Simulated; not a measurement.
# Transmission past a defect: armchair graphene nanoribbon (N = 4, H edges), Pt in place of one C, part 5 of 5

What does the defect do to the conductance?

DFT PBE, plane waves, PAW; relaxation of a wire's period (the session's first sound run).

So far. Step 3 (The perfect wire): At the computed energy nearest the Fermi level there are 0 channels a spin; the gap is 2.46 eV. Step 4 (Relaxing the junction): The largest force component on a free atom ends at 0.055 eV/Å, under the limit of 0.07. Pt ends nearest to C at 1.93 Å, C at 1.94 Å and C at 1.94 Å. 9 atoms of the wire itself, hydrogen apart, moved by over 0.45 Å, up to 1.58 Å.

## (5) The open system (continued)

Level of this step: DFT PBE, plane waves, PAW; transmission of a junction in a wire.

ELF in the ca plane at fractional y = 0.525, with atoms of C and H within 0.2 Å of it. It is the smooth field of the valence electrons, not physical close to the nuclei.

Ten even steps from '0' (0.00 × 1e-1) to '9' (9.95 × 1e-1), each cell a mean:
```
00000000000000000000000000000000000000000000
00000000000000000000000000000000000000000000
00000000000000000000000000000000000000000000
00000110001100001210000000000000001100000100
50004761016740005872002210000100037620014640
83028995059982038995027851013530189961038983
95248996169984259995059973237861199983259994
65766884048856756873059976667872068866756872
25862562026515853651026426841551026526853651
75557875557875457874347756756874457865557865
52015515851552015666667752247746852552025426
74347865656874336775444310015656755773347865
35863662126645876762001100136763237746853662
45864663136746776752000011246531025636853662
74347855755874235764321100134432357874347855
62025525851562013566654210012345666651026526
96149985558996025654543200001245556762069985
96159994139997126532122100000112224772079983
94038972017994003310000000000000002441049961
41003520002541000000000000000000000100014420
00000000000000000000000000000000000000000000
00000000000000000000000000000000000000000000
00000000000000000000000000000000000000000000
00000000000000000000000000000000000000000000
```
Columns run along c (16.0 Å, from fractional 0.21 to 0.74 of the cell), rows up along a (12.5 Å). Atoms in or near the plane, at fractional coordinates: C at (0.21, 0.45), C at (0.22, 0.65), C at (0.26, 0.45), C at (0.26, 0.65), H at (0.27, 0.28), H at (0.28, 0.72), C at (0.29, 0.35), C at (0.29, 0.55), C at (0.33, 0.36), C at (0.33, 0.55), H at (0.34, 0.72), H at (0.35, 0.28), C at (0.36, 0.65), C at (0.50, 0.64) and more.

The transmission at the computed energy nearest the Fermi level is 0, with 0 channels a spin open in the lead. The lead's Hamiltonian steps by 35.6 meV, which the program calls too much for a lead.

## (6) Bands of the perfect wire

This step: DFT PBE, plane waves, PAW; channels and complex bands of a perfect wire; changed: scf.occupations = {"method": "methfessel_paxton", "width": 2.0}, scf.max_iter = 75.

System of this step: armchair graphene nanoribbon (N = 4, H edges). The cell holds 12 atoms: 8 C and 4 H. Its edges and angles: a = 12.543 Å, b = 7.000 Å, c = 4.324 Å, α = 90.0°, β = 90.0°, γ = 90.0°. Vacuum lies along a and b. The structure's axis is c.

The input of the run on the perfect lead is made doubtful on purpose.

File input.yaml:

```yaml
crystal:
  lattice:
    - [12.543, 0.0, 0.0]
    - [0.0, 7.0, 0.0]
    - [0.0, 0.0, 4.3239214408]
  atoms:
    - { symbol: C, position: [0.354757898, 0.5, 0.008257472] }
    - { symbol: C, position: [0.548978842, 0.5, 0.999325095] }
    - { symbol: C, position: [0.354757898, 0.5, 0.325075861] }
    - { symbol: C, position: [0.548978842, 0.5, 0.334008238] }
    - { symbol: H, position: [0.721727157, 0.5, 0.389700584] }
    - { symbol: H, position: [0.27823797, 0.5, 0.44363275] }
    - { symbol: C, position: [0.450986285, 0.5, 0.499325095] }
    - { symbol: C, position: [0.645207229, 0.5, 0.508257472] }
    - { symbol: C, position: [0.450986285, 0.5, 0.834008238] }
    - { symbol: C, position: [0.645207229, 0.5, 0.825075861] }
    - { symbol: H, position: [0.27823797, 0.5, 0.889700584] }
    - { symbol: H, position: [0.721727157, 0.5, 0.94363275] }
kpoints:
  mp_grid: { grid: [1, 1, 19] }
scf:
  occupations: { method: methfessel_paxton, width: 2.0 }
  max_iter: 75
hamiltonian:
  xc: pbe
output:
  transmission:
    e_range: [-1.5, 1.5]
    de: 0.05
    kmesh: [1, 1]
    reduced_basis: true
    leads: [[0, 0]]
basis:
  ecutwfc: "340 eV"
```

The run is started by

```
dft run input.yaml --threads 8 --pin off --max-ram 16384MiB --backend cpu --events-out ev --progress --plain --runs-dir out
```

Numbers of over 12 decimals in the logs are rounded to 6 here.

The log of the run:

```text
[...]
band count auto-derived: 51 (N_el = 36.0; filled up to band 18; 30 by the electrons, moments and atoms)
[...]
Crystal: 12 atoms, lattice volume = 379.645 Å³
Basis set: ecut = 340 eV, 5417 PW (Γ)
Bands: 51, of which v1, the nominal top of the filled ones, is band 18 counted from 1 (17 counted from 0)
Symmetry: 8 space group operations
[...]
k-points: 10 of 19
[...]
SCF iter   1: F=—  HF=-2070.093499 eV  |F-HF|=—  |Δ(HF+E_count)|=         —  Δρ=3.03e-3  dr2=1.04e-1  ethr=1.77e-3  ⟨swp⟩=12.9  Hψ=3600  notcnv=0
[...]
SCF iter   7: F=-2070.084934 eV  HF=-2070.084934 eV  |F-HF|=1.99e-9  |Δ(HF+E_count)|=   1.63e-7  S|Δr|=    0.00e0  Δρ=1.18e-6  dr2=3.08e-9  ethr=2.78e-10  ⟨swp⟩=13.0  Hψ=2616  notcnv=0
SCF 1 converged in 7 iterations: F = -2070.084934 eV  dr2 = 3.08e-9
[...]
transmission: 5 of 30 steps passed
transmission: 10 of 30 steps passed
[...]
transmission: 30 of 30 steps passed
SCF converged after 7 iterations
Stability not checked: this state was not tested for a lower state beside it, because cold or Methfessel-Paxton smearing, or corrected tetrahedra, fill the levels in a way that the test cannot read (fill_not_monotonic; see scf.lower_state_search)
Free energy (F): -2070.084934 eV
[...]
Internal energy: -2071.075105 eV  (E = F + TS)
E sigma→0 (E₀):  -2070.332477 eV
Entropy (-TS):   0.990171 eV (82.514 meV/atom)
Fermi energy:    -1.366725 eV
Step filling:    the computed levels leave a gap of 2.4827 eV = 1.2 smearing widths at the electron count; against every level under it full and every level over it empty, smearing changes F+E_penalty+E_count by +379.439 meV and its σ→0 estimate by +131.897 meV
[...]
--- Band table (eV; the first three rows and the last of 10) ---
  k-point 0: bands = [... 14 lower, -5.5457, -4.9039, -2.8108, -2.6771, -0.1944, -0.0908, 1.4807, 2.0253, ... 29 higher]
  k-point 1: bands = [... 14 lower, -5.5550, -4.9402, -2.9349, -2.7057, -0.0809, -0.0586, 1.5012, 2.0474, ... 29 higher]
  k-point 2: bands = [... 14 lower, -5.5933, -5.0452, -3.2463, -2.7895, -0.0482, 0.2882, 1.5632, 2.1127, ... 29 higher]
  k-point 9: bands = [... 14 lower, -6.5430, -6.2091, -4.5584, -4.3182, 1.0865, 1.3737, 3.1811, 3.4991, ... 29 higher]
--- Transmission ---
  basis      : 625 plane waves across, 5 finite elements along
  points     : 1, standing for a mesh of 1 x 1
[...]
crystal 0  : C8H4, at the sites [0, 0], period 4.3239 Å: whole cells are its period
[...]
channels       : 0.000000e0 a spin
[...]
slowest decay  : 0.1653 /Å at (0.0000, 0.0000)
```

The job ended after 17 s (8 threads of Arm Neoverse V1, shared host; peak memory 1.2 GiB; 96 s of CPU time).

Residual by cycle:

cycle, log10 residual and a bar from the least value:
```
        1       -1.0 ##############################
        2       -1.7 ###########################
        3       -2.5 ########################
        4       -3.8 ###################
        5       -5.2 #############
        6       -6.7 #######
        7       -8.5
```

The run finished. A setting was moved off its sound value on purpose, so it serves as a test and not as the result.

The fault put into the input: a smearing of electronvolts (scf.occupations).

The two runs compared:

```csv
quantity,this run,sound run,difference
energy at zero smearing (eV),-2070.3,-2070.5,0.132
slowest decay in the lead at the energy nearest the Fermi level (Å⁻¹),0.1653,0.1662,-9.0e-4
band gap (eV),2.4827,2.4632,0.0195
```

## (7) Results

What this shows: Summed over the computed window, 35 % of the lead's open channels pass the defect. The undoped leads have a gap, so the conductance at their level is exponentially small; the transmission in the bands is what a gate or doping would reach. Transport is coherent and elastic here: the atoms are frozen, so scattering by vibrations plays no part. With Pt in place of one C several atoms of the wire itself moved far in the relaxation, so the changed stretch between the held leads may scatter as well as the defect. The free region is short: held atoms still bear up to 0.5 eV/Å after a relaxation. Spin-orbit coupling is left out, which matters for the bands of heavy atoms. In 1 run the program finds the step of the lead's Hamiltonian too large, so longer leads may change the transmission. A junction with open d shells ran without spin, after the few moments seeded in its relaxation died away; moments on all d atoms were not tried. A cutoff under the files' recommended one was taken to save time; its effect on T(E) was not tested here.

[Logs are printed without paths, hosts, clocks, repeated set-up lines and the standing remarks that a program may print on its own settings, such as how far it seeks lower states.]

[Hosts, paths, dates, database ids (printed as entryN), source tags and the programs' standing remarks are cut or masked in the printed files.]
